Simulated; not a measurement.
# The valence band of NiBi2 as photoemission sees it, part 2 of 2

Aim: the valence spectrum of NiBi2 from He I to hard X-rays, and which orbitals make each feature.

DFT, r2SCAN, plane-wave PAW, default files, scalar-relativistic (the session's first sound run).

So far. Step 2 (The base run): The starting moments died away, so the state found is non-magnetic. At the Fermi level the DOS is 2.67 states/eV a cell, and on the broadened curves Bi 6p holds 57 % of the total there.

## Step 5: With LDA

This step: DFT, LDA, plane-wave PAW, default files, scalar-relativistic.

The run is repeated with LDA on the same cell, to see how much the levels hang on the functional.

input.yaml reads:

```yaml
crystal:
  lattice:
    - [6.40242, -2.02027, 0.0]
    - [6.40242, 2.02027, 0.0]
    - [-1.05058, 0.0, 5.41069]
  atoms:
    - { symbol: Bi, position: [0.84072, 0.84072, 0.17996] }
    - { symbol: Bi, position: [0.15928, 0.15928, 0.82004] }
    - { symbol: Bi, position: [0.58283, 0.58283, 0.3019] }
    - { symbol: Bi, position: [0.41717, 0.41717, 0.6981] }
    - { symbol: Ni, position: [0.76876, 0.76876, 0.6517], spin: 1.0 }
    - { symbol: Ni, position: [0.23124, 0.23124, 0.3483], spin: 1.0 }
magnetization:
  spin_polarized: true
kpoints:
  mp_grid: { grid: [10, 10, 6] }
  band_path:
    path:
      - [[0.0, 0.0, 0.0], [-0.275831, 0.275831, 0.0]]
      - [[-0.724169, -0.275831, 0.0], [-0.5, -0.5, 0.0], [0.0, 0.0, 0.0], [-0.5, -0.5, 0.5], [-0.735607, -0.264393, 0.5]]
      - [[-0.264393, 0.264393, 0.5], [0.0, 0.0, 0.5], [0.0, 0.0, 0.0]]
      - [[-0.5, 0.0, 0.5], [0.0, 0.0, 0.0], [-0.5, 0.0, 0.0]]
    npoints: 10
scf:
  occupations: { method: fermi_dirac, width: 0.05 }
  n_extra_bands: 16
hamiltonian:
  xc: lda
  pseudopotentials: { kind: paw }
output:
  forces: true
  stress: true
  dos:
    projected: true
    de: 0.05
    e_range: [-28, 12]
    nscf_kmesh: { grid: [16, 16, 12] }
  fatbands: true
```

The run is started by

```bash
> dft run input.yaml --threads 4 --pin off --max-ram 8192MiB --backend cpu --events-out ev --progress --plain --runs-dir out
```

Run time: 3.8 min. Hardware: 4 threads of Arm Neoverse V2, shared host; peak memory 5.5 GiB; 15 min of CPU time.

Numbers from this step:

```yaml
free_energy: -59890.5484 eV
energy_at_zero_smearing: -59890.5358 eV
smearing_term_ts: 0.02523 eV
fermi_energy: 12.98 eV
pressure: -3.973 GPa
share_of_occupied_states_in_no_projected_shell: 0.0064 of the occupied states in the window
dos_at_the_fermi_level: 2.819 states/eV/cell
```

The electronic bands at the labelled points (eV, zero at the Fermi level; # counts the bands kept):

```
     point  up #18  up #19  up #20  up #21  down #18  down #19  down #20  down #21
         Γ   -1.26   -0.04    0.17    0.56     -1.26     -0.04      0.17      0.56
   halfway   -1.21   -0.98   -0.53   -0.03     -1.21     -0.98     -0.53     -0.03
         C   -1.31   -1.25   -0.97   -0.61     -1.31     -1.25     -0.97     -0.61
jump to C2   -1.31   -1.25   -0.97   -0.61     -1.31     -1.25     -0.97     -0.61
   halfway   -1.07   -0.79   -0.09    0.13     -1.07     -0.79     -0.09      0.13
        Y2   -1.00   -0.79    0.15    0.67     -1.00     -0.79      0.15      0.67
   halfway   -1.06   -0.38    0.70    1.27     -1.06     -0.38      0.70      1.27
         Γ   -1.26   -0.04    0.17    0.56     -1.26     -0.04      0.17      0.56
   halfway   -0.84   -0.13    1.24    1.29     -0.84     -0.13      1.24      1.29
        M2   -0.70   -0.66    0.52    0.58     -0.70     -0.66      0.52      0.58
   halfway   -0.68   -0.57   -0.04    0.14     -0.68     -0.57     -0.04      0.14
         D   -1.17   -1.02   -0.65    0.52     -1.17     -1.02     -0.65      0.52
jump to D2   -1.17   -1.02   -0.65    0.52     -1.17     -1.02     -0.65      0.52
   halfway   -1.09   -0.99   -0.54    1.04     -1.09     -0.99     -0.54      1.04
         A    0.10    0.33    0.78    0.96      0.10      0.33      0.78      0.96
   halfway   -0.63   -0.27    0.80    1.29     -0.63     -0.27      0.80      1.29
         Γ   -1.26   -0.04    0.17    0.56     -1.26     -0.04      0.17      0.56
jump to L2   -1.04   -0.86   -0.68   -0.07     -1.04     -0.86     -0.68     -0.07
   halfway   -1.02   -0.84   -0.24    0.02     -1.02     -0.84     -0.24      0.02
         Γ   -1.26   -0.04    0.17    0.56     -1.26     -0.04      0.17      0.56
   halfway   -1.17   -0.86   -0.37   -0.03     -1.17     -0.86     -0.37     -0.03
        V2   -1.31   -1.23   -1.04   -0.60     -1.31     -1.23     -1.04     -0.60
```

Of the projections kept (Bi s, Bi p, Ni s, Ni d, not projected), the largest for each band there; the rest of the weight can lie on other orbitals:

| point | up #18 | up #19 | up #20 | up #21 | down #18 | down #19 | down #20 | down #21 |
| --- | --- | --- | --- | --- | --- | --- | --- | --- |
| Γ | Ni d 0.79 | Bi p 0.62 | Bi p 0.54 | Bi p 0.68 | Ni d 0.79 | Bi p 0.62 | Bi p 0.54 | Bi p 0.68 |
| C | Ni d 0.88 | Ni d 0.77 | Ni d 0.73 | Ni d 0.71 | Ni d 0.88 | Ni d 0.77 | Ni d 0.73 | Ni d 0.71 |
| C2 | Ni d 0.88 | Ni d 0.77 | Ni d 0.73 | Ni d 0.71 | Ni d 0.88 | Ni d 0.77 | Ni d 0.73 | Ni d 0.71 |
| Y2 | Ni d 0.79 | Ni d 0.70 | Bi p 0.62 | Bi p 0.66 | Ni d 0.79 | Ni d 0.70 | Bi p 0.62 | Bi p 0.66 |
| Γ | Ni d 0.79 | Bi p 0.62 | Bi p 0.54 | Bi p 0.68 | Ni d 0.79 | Bi p 0.62 | Bi p 0.54 | Bi p 0.68 |
| M2 | Ni d 0.51 | Bi p 0.88 | Bi p 0.68 | Bi p 0.58 | Ni d 0.51 | Bi p 0.88 | Bi p 0.68 | Bi p 0.58 |

The two runs compared:

```csv
quantity,this run,base run,difference
DOS at the Fermi level (states/eV/cell),2.8193,2.6742,0.145
```

No moment survives the cycle: this start ends non-magnetic.

## Step 6: With PBEsol

This step: DFT, PBEsol, plane-wave PAW, default files, scalar-relativistic.

The run is repeated with PBEsol on the same cell, to see how much the levels hang on the functional.

Edit input.yaml of step 5 so:

```diff
@@ -27,3 +27,3 @@
 hamiltonian:
-  xc: lda
+  xc: pbesol
   pseudopotentials: { kind: paw }
```

The job ended after 3.8 min (4 threads; peak memory 5.5 GiB).

Numbers from this step:

- free energy: -60578.3824 eV
- energy at zero smearing: -60578.3698 eV
- smearing term TS: 0.02527 eV
- Fermi energy: 13.18 eV
- pressure: -1.599 GPa
- share of occupied states in no projected shell: 0.0067 of the occupied states in the window
- DOS at the Fermi level: 2.820 states/eV/cell

Electronic bands along the path, in eV, zero at the Fermi level; # counts the bands kept:

| point | up #18 | up #19 | up #20 | up #21 | down #18 | down #19 | down #20 | down #21 |
| --- | --- | --- | --- | --- | --- | --- | --- | --- |
| Γ | -1.25 | -0.06 | 0.17 | 0.57 | -1.25 | -0.06 | 0.17 | 0.57 |
| halfway | -1.22 | -0.97 | -0.52 | -0.02 | -1.22 | -0.97 | -0.52 | -0.02 |
| C | -1.30 | -1.24 | -0.97 | -0.60 | -1.30 | -1.24 | -0.97 | -0.60 |
| jump to C2 | -1.30 | -1.24 | -0.97 | -0.60 | -1.30 | -1.24 | -0.97 | -0.60 |
| halfway | -1.07 | -0.80 | -0.08 | 0.12 | -1.07 | -0.80 | -0.08 | 0.12 |
| Y2 | -0.99 | -0.78 | 0.14 | 0.68 | -0.99 | -0.78 | 0.14 | 0.68 |
| halfway | -1.05 | -0.38 | 0.70 | 1.28 | -1.05 | -0.38 | 0.70 | 1.28 |
| Γ | -1.25 | -0.06 | 0.17 | 0.57 | -1.25 | -0.06 | 0.17 | 0.57 |
| halfway | -0.85 | -0.12 | 1.26 | 1.29 | -0.85 | -0.12 | 1.26 | 1.29 |
| M2 | -0.69 | -0.67 | 0.53 | 0.59 | -0.69 | -0.67 | 0.53 | 0.59 |
| halfway | -0.67 | -0.56 | -0.04 | 0.14 | -0.67 | -0.56 | -0.04 | 0.14 |
| D | -1.15 | -1.02 | -0.65 | 0.52 | -1.15 | -1.02 | -0.65 | 0.52 |
| jump to D2 | -1.15 | -1.02 | -0.65 | 0.52 | -1.15 | -1.02 | -0.65 | 0.52 |
| halfway | -1.09 | -0.99 | -0.53 | 1.04 | -1.09 | -0.99 | -0.53 | 1.04 |
| A | 0.08 | 0.34 | 0.79 | 0.97 | 0.08 | 0.34 | 0.79 | 0.97 |
| halfway | -0.64 | -0.27 | 0.81 | 1.28 | -0.64 | -0.27 | 0.81 | 1.28 |
| Γ | -1.25 | -0.06 | 0.17 | 0.57 | -1.25 | -0.06 | 0.17 | 0.57 |
| jump to L2 | -1.04 | -0.85 | -0.68 | -0.07 | -1.04 | -0.85 | -0.68 | -0.07 |
| halfway | -1.02 | -0.84 | -0.24 | 0.02 | -1.02 | -0.84 | -0.24 | 0.02 |
| Γ | -1.25 | -0.06 | 0.17 | 0.57 | -1.25 | -0.06 | 0.17 | 0.57 |
| halfway | -1.17 | -0.86 | -0.36 | -0.03 | -1.17 | -0.86 | -0.36 | -0.03 |
| V2 | -1.30 | -1.23 | -1.04 | -0.60 | -1.30 | -1.23 | -1.04 | -0.60 |

Of the projections kept (Bi s, Bi p, Ni s, Ni d, not projected), the largest for each band there; the rest of the weight can lie on other orbitals:

| point | up #18 | up #19 | up #20 | up #21 | down #18 | down #19 | down #20 | down #21 |
| --- | --- | --- | --- | --- | --- | --- | --- | --- |
| Γ | Ni d 0.79 | Bi p 0.61 | Bi p 0.53 | Bi p 0.67 | Ni d 0.79 | Bi p 0.61 | Bi p 0.53 | Bi p 0.67 |
| C | Ni d 0.88 | Ni d 0.78 | Ni d 0.74 | Ni d 0.72 | Ni d 0.88 | Ni d 0.78 | Ni d 0.74 | Ni d 0.72 |
| C2 | Ni d 0.88 | Ni d 0.78 | Ni d 0.74 | Ni d 0.72 | Ni d 0.88 | Ni d 0.78 | Ni d 0.74 | Ni d 0.72 |
| Y2 | Ni d 0.80 | Ni d 0.69 | Bi p 0.62 | Bi p 0.66 | Ni d 0.80 | Ni d 0.69 | Bi p 0.62 | Bi p 0.66 |
| Γ | Ni d 0.79 | Bi p 0.61 | Bi p 0.53 | Bi p 0.67 | Ni d 0.79 | Bi p 0.61 | Bi p 0.53 | Bi p 0.67 |
| M2 | Ni d 0.51 | Bi p 0.88 | Bi p 0.68 | Bi p 0.58 | Ni d 0.51 | Bi p 0.88 | Bi p 0.68 | Bi p 0.58 |

The DOS has structure finer than the step of the table below, so its rows give means over 2 eV, whole bins alone (the curve runs from -24.3 to 8.18 eV). Peaks (eV: height): total -22.7: 143; Ni 3d -2.4: 7.20, -1.4: 12.8; Bi 6p -4.5: 3.30, -3.8: 2.78, -2.9: 3.37, 3.1: 3.12; Bi 6s -11.1: 2.73, -10.6: 3.76, -10.0: 3.72; Ni 4s -12.8: 0.176, -5.2: 0.350, 4.8: 1.17.

* holds the states left over by the projection beside any projected weight of its own. The DOS by E, zero at the Fermi level; means over each step; values in states/eV/cell:

```
E (eV)  total    Ni 3d    Bi 6p    Bi 6s    Ni 4s   Ni 4p*    Bi 5d
   -22   20.0  0.00504   0.0106  0.00258  0.00640   1.6e-4     20.0
   -20      0        0        0        0        0        0        0
   -18      0        0        0        0        0        0        0
   -16      0        0        0        0        0        0        0
   -14  0.132   4.7e-5  0.00881   0.0955   0.0278   1.9e-5        0
   -12   1.74  0.00902    0.225     1.37    0.122  0.00385  0.00168
   -10   2.13   0.0505    0.138     1.91   0.0251  0.00657  0.00219
    -8      0        0        0        0        0        0        0
    -6  0.660   0.0387    0.464   0.0351    0.116  0.00592  0.00126
    -4   3.46    0.707     2.33    0.177    0.201   0.0498  0.00501
    -2   9.65     7.02     2.20    0.158    0.108    0.152  0.00761
     0   3.61     1.51     1.78    0.134   0.0642    0.124  0.00297
     2   3.27    0.402     2.46   0.0610    0.117    0.228  0.00217
     4   3.06    0.144     1.65   0.0233    0.651    0.587  0.00167
     6   2.40   0.0258    0.281  0.00903    0.234     1.85   4.6e-4
```

Maxima picked by a test of local sharpness, so broad peaks and shoulders can be missing; peaks within 0.45 eV of a curve's cut are left out. Valence peaks, by row:

```csv
photon energy (eV),binding energy (eV),height (% of the maximum within 13 eV),main shell,its share (%)
21.2,4.45,46.84,Bi 6p,90.12
21.2,3.85,45.05,Bi 6p,85.52
21.2,2.85,66.44,Bi 6p,66.33
21.2,1.45,100,Ni 3d,64.38
60,22.75,872.4,Bi 5d,99.99
60,1.4,100,Ni 3d,98.02
1487,22.75,1552,Bi 5d,99.98
1487,10.6,22.58,Bi 6s,80.88
1487,1.45,100,Ni 3d,86.83
5415,22.75,3724,Bi 5d,99.98
5415,10.6,100,Bi 6s,88.23
5415,4.5,69.73,Bi 6p,78.84
5415,2.9,76.97,Bi 6p,75.77
5415,1.5,81.01,Bi 6p,55.93
8048,22.75,2582,Bi 5d,99.97
8048,10.6,100,Bi 6s,90.47
8048,4.5,64.34,Bi 6p,80.27
8048,2.95,67.79,Bi 6p,81.21
8048,2,62.32,Bi 6p,74.96
8048,1.5,62.64,Bi 6p,67.96
```

Spectra as before, but with a recipe of its own (widths, and in some runs the light), which changes peak heights and what is resolved: Gaussian 0.1 eV, Lorentzian 0.2 eV plus 0.03 times the binding energy, linear light, analyser at 54.7°, Fermi edge at 300 K; some photon energies differ too.

The two runs compared:

| quantity | this run | base run | difference |
| --- | --- | --- | --- |
| DOS at the Fermi level (states/eV/cell) | 2.8204 | 2.6742 | 0.146 |

No moment survives the cycle: this start ends non-magnetic.

## Step 7: Another volume

This step: DFT, r2SCAN, plane-wave PAW, default files, scalar-relativistic.

A changed volume shows how band widths and levels follow the bond length.

The cell differs from the one that the last finished run ended in (a 6.714 → 6.623 Å, b 6.714 → 6.623 Å, c 5.512 → 5.437 Å).

Edit input.yaml of step 6 so:

```diff
@@ -2,5 +2,5 @@
   lattice:
-    - [6.40242, -2.02027, 0.0]
-    - [6.40242, 2.02027, 0.0]
-    - [-1.05058, 0.0, 5.41069]
+    - [6.3158902036, -1.992965707, 0.0]
+    - [6.3158902036, 1.992965707, 0.0]
+    - [-1.0363812324, 0.0, 5.3375636034]
   atoms:
@@ -27,3 +27,3 @@
 hamiltonian:
-  xc: pbesol
+  xc: r2scan
   pseudopotentials: { kind: paw }
```

It took 6.3 min on 4 threads; peak memory 7 GiB.

The run was cut off at the time limit after its SCF cycle had converged; no result of it is taken.

## Step 8: What came out

```
least gap on the mesh and the path                           : under 0.05 eV or none
strongest listed peak within 13 eV of the zero, at 1486.7 eV : 1.6 eV binding, mostly Ni 3d
strongest listed peak within 13 eV of the zero, at 21.2 eV   : 1.7 eV binding, mostly Bi 6p
Ni 3d centre of the filled part                              : -2.00 eV (9.0 states an atom)
r²SCAN (7.5 min on 4 threads)                                : no clear gap, highest Al Kα peak within 13 eV at 1.6 eV (Ni 3d)
LDA (3.8 min on 4 threads)                                   : no clear gap, highest Al Kα peak within 13 eV at 1.5 eV (Ni 3d)
PBEsol (3.8 min on 4 threads)                                : no clear gap, highest Al Kα peak within 13 eV at 1.4 eV (Ni 3d)
```

NiBi2 is without a gap at the base level, and its valence spectrum changes with photon energy as the shells' cross sections do. At 21.2 eV the valence spectrum has its highest listed peaks within 10.8 eV at 1.7 eV (Bi 6p), 3.0 eV (Bi 6p) and 4.5 eV (Bi 6p). At 1486.7 eV the valence spectrum has its highest listed peaks within 13 eV at 1.6 eV (Ni 3d) and 10.9 eV (Bi 6s), and the deeper Bi 5d line at 23.6 eV is higher still (without the spin–orbit splitting that a measurement shows). The shell named is the one with most of the intensity, cross sections included, not always the one with most states there. At 21.2 eV the area is led by Bi 6p (80 %), at 5950 eV by Bi 5d (87 %), a shell that the model's window at 21.2 eV leaves out. Kohn–Sham levels aren't quasiparticle energies, so peak positions are approximate. Semilocal functionals underbind filled localised shells, so the Bi 5d peak should lie deeper in a measurement, and spin–orbit coupling splits d and f lines of heavy atoms. Each run has its own recipe for the spectra (widths, photon energies, in some runs the light), so peak heights and places can differ between runs for that reason too. Spin–orbit coupling is left out, which matters for the heavy atoms here.

[Logs are printed without paths, hosts, clocks, repeated set-up lines and the standing remarks that a program may print on its own settings, such as how far it seeks lower states.]

[Hosts, paths, dates, database ids (printed as entryN), source tags and the programs' standing remarks are cut or masked in the printed files.]

[Maps of the electrostatic potential energy from the program leave out the sawtooth potential of an applied field or a dipole correction, so their vacuum need not be flat; work functions include it.]

[Peak lists hold at most the 14 tallest peaks of each spectrum; further lines can be left out.]
